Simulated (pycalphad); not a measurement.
Computed with pycalphad from the COST 507 light-alloy database (1999), at 1 atm. The database dates from 1999; later assessments differ in places, in temperatures and in the compounds included. Diffusion is slow at the low end, where real alloys seldom reach equilibrium.

Molar enthalpy of Zn-0.39Cu (at.%) in equilibrium (SER reference):

```tsv
T (K)	H (kJ/mol)	phases
850	22.93	LIQUID
825	22.14	LIQUID
800	21.36	LIQUID
775	20.57	LIQUID
750	19.79	LIQUID
725	19.00	LIQUID
700	18.22	LIQUID
675	10.22	HCP_ZN
650	9.48	HCP_ZN
625	8.76	HCP_ZN
600	8.04	HCP_ZN
575	7.33	HCP_ZN
550	6.63	HCP_ZN
525	5.94	HCP_ZN
500	5.25	HCP_ZN
475	4.58	HCP_ZN
450	3.90	HCP_ZN
425	3.24	HCP_ZN
400	2.57	HCP_ZN + HCP_A3
375	1.90	HCP_ZN + HCP_A3
350	1.24	HCP_ZN + HCP_A3
325	0.59	HCP_ZN + HCP_A3
300	-0.05	HCP_ZN + HCP_A3
```

Cooling from 700 K to 675 K, across the freezing range, releases 8.0 kJ/mol, or 122 J/g. The slope is 31 J/(mol K) in the liquid and 29 J/(mol K) just below the solidus, where it includes any heat of precipitation. Liquidus 693 K, solidus 693 K. Changes were sought between steps of 25 K, so a narrower field can be missed.

HCP_A3 is hcp; HCP_ZN is hcp (Zn). In Cu-Zn the hcp model also describes the ε phase near CuZn₄.
